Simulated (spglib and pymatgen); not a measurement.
Ba(B2Pt3)2 in P-3m1

```cif
data_B4BaPt6
_chemical_formula_sum 'Ba1 B4 Pt6'
_space_group_name_H-M_alt 'P-3m1'
_space_group_IT_number 164
_space_group_name_Hall '-P 3 2"'
_cell_length_a 6.23869
_cell_length_b 6.23869
_cell_length_c 5.25031
_cell_angle_alpha 90.000
_cell_angle_beta 90.000
_cell_angle_gamma 120.000
loop_
_atom_site_label
_atom_site_type_symbol
_atom_site_symmetry_multiplicity
_atom_site_Wyckoff_symbol
_atom_site_fract_x
_atom_site_fract_y
_atom_site_fract_z
_atom_site_occupancy
Ba1 Ba 1 b 0.00000 0.00000 0.50000 1
B1 B 2 d 0.66667 0.33333 0.42186 1
B2 B 2 d 0.66667 0.33333 0.07625 1
Pt1 Pt 6 i 0.03791 0.51896 0.24846 1
```

### Question
Decompose the zone-centre vibrations into irreducible representations and say which are IR or Raman active.

### Answer
Point group -3m, 11 atoms in the primitive cell, 33 modes. Γ = 4A1g + A2g + 5Eg + A1u + 5A2u + 6Eu. Acoustic: A2u + Eu. IR active: 4A2u + 5Eu. Raman active: 4A1g + 5Eg. Silent: A2g + A1u. (Labels as in phonopy's character tables, standard setting.)

### Question
Which tensor components does the point group allow?

### Answer
```
Property                                                                                              Result
------------------------  ----------------------------------------------------------------------------------
Point group                                                                                              -3m
Centre of inversion                                                                                      yes
Chiral (Sohncke) group                                                                                    no
Spontaneous polarisation                                                                           forbidden
Dielectric tensor                                                      2 independent; non-zero ε11, ε22, ε33
Piezoelectric tensor                                                                                all zero
Elastic tensor            6 independent; non-zero C11, C12, C13, C14, C22, C23, C24, C33, C44, C55, C56, C66
```

(Cartesian frame: a along x, b in the xy plane; Voigt indices.)

Structure: Materials Project mp-1228679, relaxed with DFT. By spglib and pymatgen, symprec 0.01 Å.
